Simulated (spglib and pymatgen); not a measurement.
**YCoO3 in Pnma**

Space group Pnma (No. 62); a = 5.430 Å, b = 7.366 Å, c = 5.146 Å, α = β = γ = 90.00°

```csv
atom,site,symmetry,x,y,z
Y,4c,.m.,0.4306,0.2500,0.4817
Co,4b,-1,0.0000,0.0000,0.5000
O,8d,1,0.2005,0.0494,0.1941
O,4c,.m.,0.0278,0.2500,0.5976
```

Q: Generate every atomic position in the conventional cell.

A: 20 atoms, in fractional coordinates:

| atom | x | y | z |
|---|---|---|---|
| Y | 0.0694 | 0.7500 | 0.9817 |
| Y | 0.4306 | 0.2500 | 0.4817 |
| Y | 0.5694 | 0.7500 | 0.5183 |
| Y | 0.9306 | 0.2500 | 0.0183 |
| Co | 0.0000 | 0.0000 | 0.5000 |
| Co | 0.0000 | 0.5000 | 0.5000 |
| Co | 0.5000 | 0.0000 | 0.0000 |
| Co | 0.5000 | 0.5000 | 0.0000 |
| O | 0.2005 | 0.0494 | 0.1941 |
| O | 0.2005 | 0.4506 | 0.1941 |
| O | 0.2995 | 0.5494 | 0.6941 |
| O | 0.2995 | 0.9506 | 0.6941 |
| O | 0.7005 | 0.0494 | 0.3059 |
| O | 0.7005 | 0.4506 | 0.3059 |
| O | 0.7995 | 0.5494 | 0.8059 |
| O | 0.7995 | 0.9506 | 0.8059 |
| O | 0.0278 | 0.2500 | 0.5976 |
| O | 0.4722 | 0.7500 | 0.0976 |
| O | 0.5278 | 0.2500 | 0.9024 |
| O | 0.9722 | 0.7500 | 0.4024 |

Coordinates from mp-22668 of the Materials Project (computed, not measured). By spglib and pymatgen, symprec 0.01 Å.
